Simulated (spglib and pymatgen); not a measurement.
## K₆MnTe₄ in P6₃mc

Space group P6₃mc (No. 186); a = b = 10.959 Å, c = 8.448 Å, α = β = 90.00°, γ = 120.00°

| atom | site | symmetry | x | y | z |
|---|---|---|---|---|---|
| K | 6c | .m. | 0.2954 | 0.1477 | 0.0454 |
| K | 6c | .m. | 0.5257 | 0.0514 | 0.3648 |
| Mn | 2b | 3m. | 0.3333 | 0.6667 | 0.2498 |
| Te | 2b | 3m. | 0.6667 | 0.3333 | 0.0797 |
| Te | 6c | .m. | 0.1940 | 0.3879 | 0.1472 |

Task: Decompose the zone-centre vibrations into irreducible representations and say which are IR or Raman active.

Result: Point group 6mm, 22 atoms in the primitive cell, 66 modes. Γ = 8A1 + 3A2 + 8B1 + 3B2 + 11E1 + 11E2. Acoustic: A1 + E1. IR active: 7A1 + 10E1. Raman active: 7A1 + 10E1 + 11E2. Silent: 3A2 + 8B1 + 3B2. (Labels as in phonopy's character tables, standard setting.)

Coordinates from mp-18246 of the Materials Project (computed, not measured). Analysis: spglib and pymatgen, 0.01 Å.
